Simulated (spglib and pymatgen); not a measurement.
A powder of Cs2NaSbBr6 is cubic.

Simulated powder pattern, Mo Kα, λ = 0.71073 Å (kinematic, ideal powder, no thermal factors, no anomalous dispersion; the 18 strongest lines at most, above 1 %, up to 2θ = 45°):

```tsv
2θ (°)	I/Imax (%)
6.11	15
9.98	34
12.23	88
14.13	100
17.33	17
20.04	78
22.43	8.6
23.55	45
24.61	29
26.61	10
28.49	14
31.11	19
31.94	39
35.08	28
37.28	14
40.73	8.5
42.68	14
43.32	17
```

Question: What lattice and cell parameters give these lines?

Answer: Centring F, a = b = c = 11.5534 Å, α = β = γ = 90.00°. Lines: 6.11° (111), 9.98° (220), 12.23° (222), 14.13° (400), 17.33° (422), 20.04° (440), 22.43° (620), 23.55° (622), 24.61° (444), 26.61° (642), 28.49° (800), 31.11° (662), 31.94° (840), 35.08° (844), 37.28° (10 2 2)+(666), 40.73° (880), 42.68° (10 6 2), 43.32° (884)+(12 0 0). The structure behind the pattern has space group Fm-3m (No. 225); the lines alone need not fix it.

Coordinates from mp-1112142 of the Materials Project (computed, not measured). (spglib and pymatgen; tolerance 0.01 Å.)
